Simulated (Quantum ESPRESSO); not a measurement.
Output of a Quantum ESPRESSO run (abridged):

```
     file Ni.pbe-n-rrkjus_psl.1.0.0.UPF: wavefunction(s)  3D renormalized
     Message from routine setup:
     using ibrav=0 with symmetry is DISCOURAGED, use correct ibrav instead
     G-vector sticks info
     --------------------
     sticks:   dense  smooth     PW     G-vecs:    dense   smooth      PW
     Sum        1069     721    211                23289    12627    2109

     bravais-lattice index     =            0
     lattice parameter (alat)  =       7.2074  a.u.
     unit-cell volume          =     264.7365 (a.u.)^3
     number of atoms/cell      =            3
     number of atomic types    =            2
     number of electrons       =        18.00
     number of Kohn-Sham states=           13
     kinetic-energy cutoff     =      50.0000  Ry
     charge density cutoff     =     300.0000  Ry
     scf convergence threshold =      1.0E-10
     mixing beta               =       0.7000
     number of iterations used =            8  plain     mixing
     Exchange-correlation= PBE
                           (   1   4   3   4   0   0   0)

     crystal axes: (cart. coord. in units of alat)
               a(1) = (   0.000000   0.707107   0.707107 )
               a(2) = (   0.707107   0.000000   0.707107 )
               a(3) = (   0.707107   0.707107   0.000000 )

     reciprocal axes: (cart. coord. in units 2 pi/alat)
               b(1) = ( -0.707107  0.707107  0.707107 )
               b(2) = (  0.707107 -0.707107  0.707107 )
               b(3) = (  0.707107  0.707107 -0.707107 )

     ./Si.pbe-n-rrkjus_psl.1.0.0.UPF
     Pseudo is Ultrasoft + core correction, Zval =  4.0
     Using radial grid of 1141 points,  6 beta functions with:
     Q(r) pseudized with 0 coefficients

     ./Ni.pbe-n-rrkjus_psl.1.0.0.UPF
     Pseudo is Ultrasoft + core correction, Zval = 10.0
     Using radial grid of 1195 points,  6 beta functions with:
     Q(r) pseudized with 0 coefficients

     atomic species   valence    mass     pseudopotential
     Si                4.00    28.08500     Si( 1.00)
     Ni               10.00    58.69340     Ni( 1.00)

      8 Sym. Ops. (no inversion) found

   Cartesian axes

     site n.     atom                  positions (alat units)
         1        Si     tau(   1) = (   0.3535534   0.3535534   0.3535534  )
         2        Si     tau(   2) = (   1.0606602   1.0606602   1.0606602  )
         3        Ni     tau(   3) = (   0.0000000   0.0000000   0.0131098  )

     number of k points=    40  Gaussian smearing, width (Ry)=  0.0073
                       cart. coord. in units 2pi/alat
        k(    1) = (   0.0000000   0.0000000   0.0000000), wk =   0.0058309
        k(    2) = (   0.1010153   0.1010153  -0.1010153), wk =   0.0466472
        k(    3) = (   0.2020305   0.2020305  -0.2020305), wk =   0.0466472
   [... 37 lines left out ...]

     Dense  grid:    23289 G-vectors     FFT dimensions: (  40,  40,  40)

     Smooth grid:    12627 G-vectors     FFT dimensions: (  36,  36,  36)

     Initial potential from superposition of free atoms

     starting charge      17.9987, renormalised to      18.0000

     Self-consistent Calculation

     iteration #  1     ecut=    50.00 Ry     beta= 0.70
     Davidson diagonalization with overlap
     ethr =  1.00E-02,  avg # of iterations =  3.1

     total energy              =    -123.26009657 Ry
     estimated scf accuracy    <       0.35897932 Ry

     iteration #  2     ecut=    50.00 Ry     beta= 0.70
     Davidson diagonalization with overlap
     ethr =  1.99E-03,  avg # of iterations =  5.0

     total energy              =    -122.55082709 Ry
     estimated scf accuracy    <       9.49946123 Ry

     iteration #  3     ecut=    50.00 Ry     beta= 0.70
     Davidson diagonalization with overlap
     ethr =  1.99E-03,  avg # of iterations =  3.5

     total energy              =    -123.49138399 Ry
     estimated scf accuracy    <       0.01403819 Ry

   [... 6 blocks of this kind left out ...]

     iteration # 10     ecut=    50.00 Ry     beta= 0.70
     Davidson diagonalization with overlap
     ethr =  1.16E-11,  avg # of iterations =  4.3

     total energy              =    -123.49604124 Ry
     estimated scf accuracy    <          2.7E-09 Ry

     iteration # 11     ecut=    50.00 Ry     beta= 0.70
     Davidson diagonalization with overlap
     ethr =  1.16E-11,  avg # of iterations =  1.1

     End of self-consistent calculation

          k = 0.0000 0.0000 0.0000 (  1591 PWs)   bands (ev):

    -1.8248   6.8629   6.8689   6.8689   8.5718   8.5743  11.8805  13.8250
    13.8250  13.8650  14.3596  14.3823  14.3823

          k = 0.1010 0.1010-0.1010 (  1570 PWs)   bands (ev):

    -1.5217   6.2670   6.9595   6.9623   8.5218   8.5246  11.0259  12.7060
    12.8306  12.9101  15.1219  15.1244  16.1958

   [... 38 blocks of this kind left out ...]

     the Fermi energy is    12.0992 ev

!    total energy              =    -123.49604124 Ry
     estimated scf accuracy    <          2.8E-11 Ry
     smearing contrib. (-TS)   =      -0.00039223 Ry
     internal energy E=F+TS    =    -123.49564901 Ry

     The total energy is F=E-TS. E is the sum of the following terms:
     one-electron contribution =     -26.18565350 Ry
     hartree contribution      =      32.35818662 Ry
     xc contribution           =     -54.29420769 Ry
     ewald contribution        =     -75.37397444 Ry

     convergence has been achieved in  11 iterations

     Forces acting on atoms (cartesian axes, Ry/au):

     atom    1 type  1   force =     0.00000000    0.00000000    0.01041270
     atom    2 type  1   force =     0.00000000    0.00000000    0.01041270
     atom    3 type  2   force =     0.00000000    0.00000000   -0.02082540

     Total force =     0.025506     Total SCF correction =     0.000000

          total   stress  (Ry/bohr**3)                   (kbar)     P=       41.76
   0.00028756  -0.00000000   0.00000000           42.30       -0.00        0.00
  -0.00000000   0.00028756   0.00000000           -0.00       42.30        0.00
   0.00000000   0.00000000   0.00027648            0.00        0.00       40.67

   JOB DONE.
```

Problem. Write an input that gives this output.

Solution. Other spellings and defaults could give the same log, and not every line can be read from it. The input that was run (DFT, PBE, plane waves, PSlibrary ultrasoft (PBE) pseudopotentials):

```fortran
&control
    calculation = 'scf'
    outdir = './tmp'
    pseudo_dir = './'
    tprnfor = .true.
    tstress = .true.
/
&system
    ibrav = 0
    nat = 3
    ntyp = 2
    ecutwfc = 50
    ecutrho = 300
    occupations = 'smearing'
    smearing = 'gauss'
    degauss = 0.0073499
/
&electrons
    conv_thr = 1.0d-10
    mixing_beta = 0.7
/
ATOMIC_SPECIES
Si    28.0850  Si.pbe-n-rrkjus_psl.1.0.0.UPF
Ni    58.6934  Ni.pbe-n-rrkjus_psl.1.0.0.UPF
ATOMIC_POSITIONS crystal
Si    0.25000000    0.25000000    0.25000000
Si    0.75000000    0.75000000    0.75000000
Ni    0.00927000    0.00927000   -0.00927000
K_POINTS automatic
7 7 7  0 0 0
CELL_PARAMETERS angstrom
   0.00000000     2.69688500     2.69688500
   2.69688500     0.00000000     2.69688500
   2.69688500     2.69688500     0.00000000
```

The starting cell has typed, rounded lattice constants, without a prior relaxation at this level. Its lattice was rescaled by up to half a per cent. One atom was moved a little off its site on purpose. Spin polarisation is off. With a pressure of about 4 GPa the cell is away from its equilibrium volume at this level.
